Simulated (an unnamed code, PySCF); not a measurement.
Process, species as SMILES: CC(C)CN -> CC(C)C[NH] + H atom (the H-N bond at the site shown breaks; other sites are not compared here)
Geometries: B3LYP-D3(BJ)/def2-TZVP minima from the unnamed code, one conformer each, not searched for the lowest. Frequencies are from the unnamed code or PySCF.

Wanted: bond dissociation energy (enthalpy at 298 K, with B3LYP-D3(BJ) rigid-rotor harmonic-oscillator terms), in kcal/mol. Valence correlation only, unless marked. UHF or UKS for open shells. Spin-orbit coupling is left out. No relativistic terms. CBS(X,Y): correlation extrapolated as X^-3; Hartree-Fock from the larger set. [CCSD(T)-MP2]/basis is that difference in the basis named.

| level | program | bond dissociation energy (kcal/mol) | minus last row |
|---|---|---|---|
| HF/6-31G* | unnamed code | 66.6 | -32.7 |
| B3LYP-D4/def2-TZVPD | unnamed code + dftd4 | 95.6 | -3.7 |
| PBE0/def2-TZVP | unnamed code | 93.9 | -5.4 |
| PBE0/def2-TZVPD | unnamed code | 94.1 | -5.2 |
| r2SCANh/def2-TZVPD | unnamed code | 92.5 | -6.8 |
| r2SCAN0/def2-TZVPD | unnamed code | 92.5 | -6.8 |
| CAM-B3LYP-D4/def2-TZVPD | unnamed code + dftd4 | 96.4 | -2.9 |
| MP2/cc-pVQZ | unnamed code | 101.3 | 2.0 |
| SCS-MP2/6-31G* | unnamed code | 88.8 | -10.5 |
| CCSD/STO-3G | unnamed code | 94.2 | -5.1 |
| CCSD/cc-pVTZ | unnamed code | 96.2 | -3.1 |
| CCSD/CBS(cc-pVTZ,cc-pVQZ) | unnamed code | 98.1 | -1.2 |
| CCSD(T)/cc-pVQZ | unnamed code | 98.5 | -0.8 |
| RI-MP2/CBS(cc-pVTZ,cc-pVQZ)+[CCSD(T)-MP2]/cc-pVDZ | unnamed code | 100.6 | 1.3 |
| CCSD(T)/CBS(cc-pVTZ,cc-pVQZ) | unnamed code | 99.3 | 0.0 |
